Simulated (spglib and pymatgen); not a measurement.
Space group P4/mbm (No. 127); a = 7.3389 Å, b = 7.3389 Å, c = 3.6000 Å, α = 90.00°, β = 90.00°, γ = 90.00°

```
atom  site  symmetry       x       y       z
----  ----  --------  ------  ------  ------
Tb      4h      m.2m  0.3247  0.1753  0.5000
In      2a     4/m..  0.0000  0.0000  0.0000
Ni      4g      m.2m  0.1182  0.3818  0.0000
```

**Question.** Compute the powder pattern for Fe Kα radiation (λ = 1.93735 Å).

**Answer.** Simulated powder pattern, Fe Kα, λ = 1.93735 Å (kinematic, ideal powder, no thermal factors, no anomalous dispersion; the 30 strongest lines at most, above 1 %, up to 2θ = 90°):

```tsv
2θ (°)	d (Å)	I/Imax (%)	hkl
30.61	3.669	2.6	(200)
31.22	3.600	1.6	(001)
34.33	3.282	22	(210)
38.23	2.958	11	(111)
43.84	2.595	16	(220)
44.29	2.570	59	(201)
47.08	2.425	100	(211)
49.34	2.321	44	(310)
56.84	2.035	6.0	(320)
63.74	1.835	1.2	(400)
65.12	1.800	16	(002)
65.94	1.780	16	(410)
66.28	1.772	1.3	(321)
68.11	1.730	5.1	(330)
72.35	1.641	3.8	(420)
72.68	1.635	1.1	(401)
74.76	1.596	18	(411)
75.73	1.578	5.5	(212)
76.82	1.559	18	(331)
81.84	1.479	5.6	(222)
85.85	1.422	19	(312)
```

Coordinates from mp-1078718 of the Materials Project (computed, not measured). By spglib and pymatgen, symprec 0.01 Å.
